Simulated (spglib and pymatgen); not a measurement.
**Zr₁₀C₉: a form to analyse**

An unreduced description of a crystal follows.

```yaml
crystal:
  lattice:
    - [8.16013, 3.34206, 0.00000]
    - [2.72323, -3.34206, 9.62409]
    - [0.00000, -6.68412, 0.00000]
  atoms:
    - { symbol: C, position: [0.87500, 0.42687, 0.10794] }
    - { symbol: C, position: [0.97280, 0.12807, 0.05494] }
    - { symbol: C, position: [0.26980, 0.22807, 0.40794] }
    - { symbol: C, position: [0.06680, 0.82807, 0.50734] }
    - { symbol: C, position: [0.47280, 0.62807, 0.31034] }
    - { symbol: C, position: [0.46990, 0.62577, 0.80594] }
    - { symbol: C, position: [0.37140, 0.92787, 0.35594] }
    - { symbol: C, position: [0.37500, 0.92687, 0.86074] }
    - { symbol: C, position: [0.66820, 0.02827, 0.20634] }
    - { symbol: C, position: [0.76980, 0.72807, 0.15434] }
    - { symbol: C, position: [0.56970, 0.33037, 0.75634] }
    - { symbol: C, position: [0.56680, 0.32807, 0.25194] }
    - { symbol: C, position: [0.06970, 0.83037, 0.00354] }
    - { symbol: C, position: [0.16460, 0.52927, 0.45434] }
    - { symbol: C, position: [0.96990, 0.12577, 0.55874] }
    - { symbol: C, position: [0.66460, 0.02927, 0.70154] }
    - { symbol: C, position: [0.16820, 0.52827, 0.95414] }
    - { symbol: C, position: [0.87140, 0.42787, 0.60814] }
    - { symbol: Zr, position: [0.47930, 0.12277, 0.32294] }
    - { symbol: Zr, position: [0.56030, 0.83337, 0.23934] }
    - { symbol: Zr, position: [0.06030, 0.33337, 0.00814] }
    - { symbol: Zr, position: [0.66920, 0.53067, 0.20724] }
    - { symbol: Zr, position: [0.97930, 0.62277, 0.55414] }
    - { symbol: Zr, position: [0.97650, 0.62657, 0.06944] }
    - { symbol: Zr, position: [0.27410, 0.72837, 0.40764] }
    - { symbol: Zr, position: [0.56310, 0.82957, 0.76124] }
    - { symbol: Zr, position: [0.77410, 0.22837, 0.65864] }
    - { symbol: Zr, position: [0.37540, 0.43447, 0.85794] }
    - { symbol: Zr, position: [0.87540, 0.93447, 0.60354] }
    - { symbol: Zr, position: [0.16920, 0.03067, 0.45184] }
    - { symbol: Zr, position: [0.16420, 0.02167, 0.95874] }
    - { symbol: Zr, position: [0.76550, 0.22777, 0.15464] }
    - { symbol: Zr, position: [0.66420, 0.52167, 0.70434] }
    - { symbol: Zr, position: [0.87040, 0.92547, 0.11044] }
    - { symbol: Zr, position: [0.06310, 0.32957, 0.49284] }
    - { symbol: Zr, position: [0.37040, 0.42547, 0.35504] }
    - { symbol: Zr, position: [0.47650, 0.12657, 0.80104] }
    - { symbol: Zr, position: [0.26550, 0.72777, 0.90364] }
```

Find the space group, the conventional cell and the occupied Wyckoff positions.

Monoclinic, point group 2/m, Pearson symbol mS76; the primitive cell holds 38 atoms. Sites, in one of the equivalent choices of origin:

Space group C2/c (No. 15); a = 16.320 Å, b = 6.684 Å, c = 11.054 Å, α = 90.00°, β = 119.46°, γ = 90.00°

| atom | site | symmetry | x | y | z |
|---|---|---|---|---|---|
| Zr | 8f | 1 | 0.1490 | 0.3723 | 0.4474 |
| Zr | 8f | 1 | 0.3440 | 0.3772 | 0.0436 |
| Zr | 8f | 1 | 0.0526 | 0.6158 | 0.1485 |
| Zr | 8f | 1 | 0.0521 | 0.1344 | 0.1447 |
| Zr | 8f | 1 | 0.2523 | 0.3755 | 0.2503 |
| C | 8f | 1 | 0.1985 | 0.1223 | 0.3500 |
| C | 8f | 1 | 0.2989 | 0.1264 | 0.1477 |
| C | 8f | 1 | 0.0993 | 0.1239 | 0.5502 |
| C | 4e | 2 | 0.0000 | 0.3768 | 0.2500 |
| C | 8f | 1 | 0.0980 | 0.3736 | 0.0512 |

Structure: Materials Project mp-684623, relaxed with DFT. Analysis: spglib and pymatgen, 0.01 Å.
